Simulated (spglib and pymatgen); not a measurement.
EuNiGe in P2₁/c

Space group P2₁/c (No. 14); a = 6.1183 Å, b = 6.1736 Å, c = 7.5279 Å, α = 90.00°, β = 120.62°, γ = 90.00°

```json
[
 {"atom": "Eu", "site": "4e", "symmetry": "1", "x": "0.3024", "y": "0.1394", "z": "0.1057"},
 {"atom": "Ni", "site": "4e", "symmetry": "1", "x": "0.1136", "y": "0.5959", "z": "0.1733"},
 {"atom": "Ge", "site": "4e", "symmetry": "1", "x": "0.7761", "y": "0.3552", "z": "0.0770"}
]
```

Task: List all atoms of the conventional cell.

Result: 12 atoms, in fractional coordinates:

```csv
atom,x,y,z
Eu,0.3024,0.1394,0.1057
Eu,0.3024,0.3606,0.6057
Eu,0.6976,0.6394,0.3943
Eu,0.6976,0.8606,0.8943
Ni,0.1136,0.5959,0.1733
Ni,0.1136,0.9041,0.6733
Ni,0.8864,0.0959,0.3267
Ni,0.8864,0.4041,0.8267
Ge,0.2239,0.6448,0.9230
Ge,0.2239,0.8552,0.4230
Ge,0.7761,0.1448,0.5770
Ge,0.7761,0.3552,0.0770
```

Coordinates from mp-5887 of the Materials Project (computed, not measured). By spglib and pymatgen, symprec 0.01 Å.
